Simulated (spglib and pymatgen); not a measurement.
Space group I4₁md (No. 109); a = 4.2340 Å, b = 4.2340 Å, c = 14.6950 Å, α = 90.00°, β = 90.00°, γ = 90.00°

```tsv
atom	site	symmetry	x	y	z
Ce	4a	2mm.	0.0000	0.0000	0.6680
Al	4a	2mm.	0.0000	0.0000	0.0845
Si	4a	2mm.	0.0000	0.0000	0.2504
```

Question: Which lines does a powder of this crystal give with Mo Kα radiation (λ = 0.71073 Å)?

Answer: Simulated powder pattern, Mo Kα, λ = 0.71073 Å (kinematic, ideal powder, no thermal factors, no anomalous dispersion; the 30 strongest lines at most, above 1 %, up to 2θ = 45°):

```
2θ (°)  d (Å)  I/Imax (%)       hkl
------  -----  ----------  --------
10.02   4.068          34     (101)
11.10   3.674          22     (004)
12.74   3.203          49     (103)
14.73   2.773         100     (112)
16.93   2.414          44     (105)
19.33   2.117          33     (200)
21.61   1.896         8.8     (116)
21.78   1.881          22     (107)
21.82   1.878          10     (211)
22.34   1.834          14     (204)
23.22   1.766          20     (213)
25.80   1.592          27     (215)
26.98   1.523         6.6     (109)
27.47   1.497          12     (220)
29.28   1.406          18     (217)
29.68   1.387         6.1     (208)
29.71   1.386         6.2     (224)
31.26   1.319          12  (1 1 10)
31.30   1.317          24     (312)
32.44   1.272         6.6     (305)
33.40   1.237         6.8     (219)
35.32   1.171         5.1     (307)
36.26   1.142         5.1     (323)
38.04   1.090         7.9     (325)
39.18   1.060         7.7  (2 0 12)
40.58   1.025         6.4     (327)
42.09   0.990         8.8  (3 1 10)
43.01   0.969         5.2     (415)
44.04   0.948         5.1  (2 2 12)
44.09   0.947         5.1     (420)
```

Coordinates from mp-1206597 of the Materials Project (computed, not measured). By spglib and pymatgen, symprec 0.01 Å.
